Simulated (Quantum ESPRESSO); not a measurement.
Ba3SrS4, space group Pm-3m (No. 221):

```yaml
crystal:
  lattice:
    - [6.36391, 0.00000, 0.00000]
    - [0.00000, 6.36391, 0.00000]
    - [0.00000, 0.00000, 6.36391]
  atoms:
    - { symbol: Sr, position: [0.00000, 0.00000, 0.00000] }
    - { symbol: S, position: [0.50000, 0.00000, 0.00000] }
    - { symbol: Ba, position: [0.00000, 0.50000, 0.50000] }
    - { symbol: S, position: [0.50000, 0.50000, 0.50000] }
    - { symbol: Ba, position: [0.50000, 0.00000, 0.50000] }
    - { symbol: S, position: [0.00000, 0.00000, 0.50000] }
    - { symbol: Ba, position: [0.50000, 0.50000, 0.00000] }
    - { symbol: S, position: [0.00000, 0.50000, 0.00000] }
```
The cell was made here from a computed Materials Project entry: one of 4 Ba replaced by Sr, cell and atoms relaxed (PBE without dispersion, pw.x of a modified build of Quantum ESPRESSO, symmetry kept). The parent is BaS in Fm-3m; whether this form has been observed was not checked. The swapped cell is a model, not a known phase. Stability against distortions was not tested.

```json
[
 {"site": "Sr", "Wyckoff letter": "a", "site symmetry": "m-3m"},
 {"site": "S1", "Wyckoff letter": "d", "site symmetry": "4/mmm"},
 {"site": "Ba", "Wyckoff letter": "c", "site symmetry": "4/mmm"},
 {"site": "S2", "Wyckoff letter": "b", "site symmetry": "m-3m"}
]
```

Cores are frozen. Against all-electron runs on small test molecules, this scheme's |Vzz| missed by −3 % on S.

Where does symmetry force the field gradient to vanish or to be axial, and what does the PAW reconstruction of the field gradient on a scalar-relativistic PBE ground state (Quantum ESPRESSO, JTH datasets) give?


```
site                                by symmetry  Vzz (a.u.)   η_Q
----  -----------------------------------------  ----------  ----
Sr                        vanishes (cubic site)           0     –
S1    axial, η = 0 (an axis of order 3 or more)       0.272  0.00
Ba    axial, η = 0 (an axis of order 3 or more)  under 0.02     –
S2                        vanishes (cubic site)           0     –
```
